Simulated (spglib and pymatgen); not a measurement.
**TbGa6 in P4/nbm**

Space group P4/nbm, origin choice 1 (No. 125); a = b = 5.917 Å, c = 7.523 Å, α = β = γ = 90.00°

```
atom  site  symmetry       x       y       z
----  ----  --------  ------  ------  ------
Tb      2c      -42m  0.0000  0.5000  0.0000
Ga      4g       4..  0.0000  0.0000  0.1609
Ga      8m       ..m  0.1857  0.3143  0.3497
```

List all atoms of the conventional cell.

14 atoms, in fractional coordinates:

```json
[
 {"atom": "Tb", "x": "0.0000", "y": "0.5000", "z": "0.0000"},
 {"atom": "Tb", "x": "0.5000", "y": "0.0000", "z": "0.0000"},
 {"atom": "Ga", "x": "0.0000", "y": "0.0000", "z": "0.1609"},
 {"atom": "Ga", "x": "0.0000", "y": "0.0000", "z": "0.8391"},
 {"atom": "Ga", "x": "0.5000", "y": "0.5000", "z": "0.1609"},
 {"atom": "Ga", "x": "0.5000", "y": "0.5000", "z": "0.8391"},
 {"atom": "Ga", "x": "0.1857", "y": "0.3143", "z": "0.3497"},
 {"atom": "Ga", "x": "0.1857", "y": "0.6857", "z": "0.6503"},
 {"atom": "Ga", "x": "0.3143", "y": "0.1857", "z": "0.6503"},
 {"atom": "Ga", "x": "0.3143", "y": "0.8143", "z": "0.3497"},
 {"atom": "Ga", "x": "0.6857", "y": "0.1857", "z": "0.3497"},
 {"atom": "Ga", "x": "0.6857", "y": "0.8143", "z": "0.6503"},
 {"atom": "Ga", "x": "0.8143", "y": "0.3143", "z": "0.6503"},
 {"atom": "Ga", "x": "0.8143", "y": "0.6857", "z": "0.3497"}
]
```

Coordinates from mp-1104458 of the Materials Project (computed, not measured). (spglib and pymatgen; tolerance 0.01 Å.)
